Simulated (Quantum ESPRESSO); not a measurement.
## Cs3TlF6: field gradients at the nuclei

```xyz
10
Lattice="-3.4299 3.4299 5.1686 3.4299 -3.4299 5.1686 3.4299 3.4299 -5.1686" Properties=species:S:1:pos:R:3 pbc="T T T"
Cs     0.0000     0.0000     5.1686
Cs     3.4299     0.0000     2.5843
Cs     0.0000     3.4299     2.5843
Tl     0.0000     0.0000     0.0000
F      0.0000     4.7276     0.0000
F      0.0000     2.1321     0.0000
F      2.1321     0.0000     0.0000
F      4.7276     0.0000     0.0000
F      0.0000     0.0000     8.0549
F      0.0000     0.0000     2.2824
```
The geometry is a computed Materials Project entry, not a measured one. It is Cs3TlF6 in I4/mmm; whether this form has been observed was not checked. Stability against distortions was not tested. Forces on the atoms reach 0.22 eV/Å at this level.

Convention: |Vzz| is the largest principal value, η_Q = (Vxx − Vyy)/Vzz, |C_Q| = |eQVzz/h|. Cores are frozen. Against all-electron runs on small test molecules, this scheme's |Vzz| missed by −6 to +4 % (−29 % in KF) on F. Cs, Tl had no test against all-electron runs. Spin–orbit coupling is left out, a limit on Cs, Tl. Static lattice: thermal averaging is not included.

Quadrupole moments taken as inputs (sizes, barn, from the tables of PySCF and pymatgen): ¹³³Cs 0.00343.

### Question
What do the calculations give at each independent site (field gradients by the PAW reconstruction of the field gradient on a scalar-relativistic PBE ground state (a modified build of Quantum ESPRESSO, JTH datasets), 22.5 Ha, k-mesh 5×5×5 through Γ)?

### Answer
```json
[
 {"site": "Cs1 (atom 1)", "site symmetry": "4/mmm", "Vzz (10²¹ V/m²)": "-9.69", "η_Q": "0.00", "∣C_Q∣ (MHz)": "0.80 (¹³³Cs)"},
 {"site": "Cs2 (atoms 2, 3)", "site symmetry": "-4m2", "Vzz (10²¹ V/m²)": "-17.37", "η_Q": "0.00", "∣C_Q∣ (MHz)": "1.44 (¹³³Cs)"},
 {"site": "Tl (atom 4)", "site symmetry": "4/mmm", "Vzz (10²¹ V/m²)": "22.01", "η_Q": "0.00", "∣C_Q∣ (MHz)": "–"},
 {"site": "F1 (atoms 5, 6, 7, 8)", "site symmetry": "m2m", "Vzz (10²¹ V/m²)": "9.51", "η_Q": "0.08", "∣C_Q∣ (MHz)": "–"},
 {"site": "F2 (atoms 9, 10)", "site symmetry": "4mm", "Vzz (10²¹ V/m²)": "6.72", "η_Q": "0.00", "∣C_Q∣ (MHz)": "–"}
]
```
